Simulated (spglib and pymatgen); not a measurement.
Nb$_{3}$As in P4₂/n

Space group P4₂/n, origin choice 1 (No. 86); a = b = 10.346 Å, c = 5.247 Å, α = β = γ = 90.00°

```tsv
atom	site	symmetry	x	y	z
Nb	8g	1	0.5846	0.0942	0.0235
Nb	8g	1	0.0118	0.1488	0.7306
Nb	8g	1	0.2863	0.1937	0.0104
As	8g	1	0.0217	0.2066	0.2290
```

Question: Expand the sites to the full conventional cell.

Answer: 32 atoms, in fractional coordinates:

```csv
atom,x,y,z
Nb,0.0846,0.5942,0.4765
Nb,0.0942,0.4154,0.9765
Nb,0.4058,0.0846,0.5235
Nb,0.4154,0.9058,0.0235
Nb,0.5846,0.0942,0.0235
Nb,0.5942,0.9154,0.5235
Nb,0.9058,0.5846,0.9765
Nb,0.9154,0.4058,0.4765
Nb,0.0118,0.1488,0.7306
Nb,0.1488,0.9882,0.2694
Nb,0.3512,0.5118,0.2306
Nb,0.4882,0.3512,0.7694
Nb,0.5118,0.6488,0.7694
Nb,0.6488,0.4882,0.2306
Nb,0.8512,0.0118,0.2694
Nb,0.9882,0.8512,0.7306
Nb,0.1937,0.7137,0.9896
Nb,0.2137,0.3063,0.4896
Nb,0.2863,0.1937,0.0104
Nb,0.3063,0.7863,0.5104
Nb,0.6937,0.2137,0.5104
Nb,0.7137,0.8063,0.0104
Nb,0.7863,0.6937,0.4896
Nb,0.8063,0.2863,0.9896
As,0.0217,0.2066,0.2290
As,0.2066,0.9783,0.7710
As,0.2934,0.5217,0.7290
As,0.4783,0.2934,0.2710
As,0.5217,0.7066,0.2710
As,0.7066,0.4783,0.7290
As,0.7934,0.0217,0.7710
As,0.9783,0.7934,0.2290
```

Structure: Materials Project mp-504425, relaxed with DFT. By spglib and pymatgen, symprec 0.01 Å.
